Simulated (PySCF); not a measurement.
C₂H₃BO₃. Atoms are numbered in the order given.

```xyz
9

O      1.3096    -1.6323     0.0000
C      0.4218    -0.8118     0.0000
C     -1.1304    -0.9293     0.0000
O     -1.2790     0.5271     0.0000
B      0.0810     0.7891     0.0000
O      0.6418     2.0178     0.0000
H     -1.5730    -1.3895     0.9100
H     -1.5730    -1.3895    -0.9100
H      1.6142     1.9794     0.0000
```

The structure is a stationary point at PBE-D3(BJ)/def2-SVP. The structure was generated by enumeration, and PubChem lists no compound with its InChIKey, so it may never have been made. The values are those of a single conformer.

All values below come from PBE-D3(BJ)/def2-SVP (PySCF).

Frequencies are harmonic and unscaled.

Computed normal modes with their intensities:
| mode | ν (cm⁻¹) | IR (km/mol) | moving atoms (share of kinetic energy) |
|---|---|---|---|
| 1 | 152 | 14.8 | O 52 %, H 24 %, C 23 % |
| 2 | 246 | 7.0 | O 80 %, H 10 % |
| 3 | 277 | 21.0 | C 35 %, B 29 %, O 27 %, H 10 % |
| 4 | 487 | 0.2 | O 40 %, C 29 %, B 15 %, H 15 % |
| 5 | 488 | 91.3 | H 90 % |
| 6 | 597 | 9.7 | B 44 %, H 33 %, C 16 % |
| 7 | 631 | 0.4 | O 57 %, C 30 % |
| 8 | 678 | 8.2 | O 55 %, C 24 %, B 13 % |
| 9 | 896 | 0.7 | O 35 %, C 32 %, H 32 % |
| 10 | 906 | 2.6 | C 46 %, H 44 % |
| 11 | 941 | 237.8 | H 46 %, C 39 %, O 15 % |
| 12 | 978 | 78.7 | C 58 %, O 35 % |
| 13 | 1117 | 0.3 | H 88 % |
| 14 | 1153 | 64.2 | H 41 %, B 27 %, C 20 %, O 11 % |
| 15 | 1259 | 43.6 | H 39 %, B 26 %, O 21 %, C 13 % |
| 16 | 1396 | 24.7 | H 87 % |
| 17 | 1514 | 305.0 | B 70 %, O 20 % |
| 18 | 1839 | 169.5 | C 63 %, O 36 % |
| 19 | 2971 | 21.0 | H 95 % |
| 20 | 3042 | 12.8 | H 90 %, C 10 % |
| 21 | 3768 | 132.5 | H 94 % |
